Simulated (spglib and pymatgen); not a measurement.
A powder of Sr₃Ti₂O₇ is tetragonal.

Simulated powder pattern, Cu Kα, λ = 1.54184 Å (kinematic, ideal powder, no thermal factors, no anomalous dispersion; the 18 strongest lines at most, above 1 %, up to 2θ = 90°):

| 2θ (°) | I/Imax (%) |
|---|---|
| 23.17 | 6.2 |
| 26.25 | 6.7 |
| 31.73 | 100 |
| 32.39 | 67 |
| 38.57 | 5.2 |
| 42.16 | 30 |
| 44.48 | 17 |
| 46.47 | 44 |
| 54.86 | 5.4 |
| 56.09 | 16 |
| 57.36 | 37 |
| 66.28 | 18 |
| 67.82 | 13 |
| 74.67 | 4.9 |
| 76.81 | 7.9 |
| 77.17 | 10 |
| 83.17 | 7.2 |
| 84.77 | 8.6 |

**Question.** Index the lines and give the lattice centring and cell parameters.

**Answer.** Centring I, a = b = 3.9087 Å, c = 20.3684 Å, α = β = γ = 90.00°. Lines: 23.17° (101), 26.25° (006), 31.73° (105), 32.39° (110), 38.57° (107), 42.16° (116), 44.48° (0 0 10), 46.47° (200), 54.86° (1 0 11), 56.09° (1 1 10), 57.36° (215), 66.28° (2 0 10), 67.82° (220), 74.67° (2 1 11), 76.81° (305), 77.17° (310), 83.17° (316), 84.77° (2 2 10). The structure behind the pattern has space group I4/mmm (No. 139); the lines alone need not fix it.

Coordinates from mp-3349 of the Materials Project (computed, not measured). (spglib and pymatgen; tolerance 0.01 Å.)
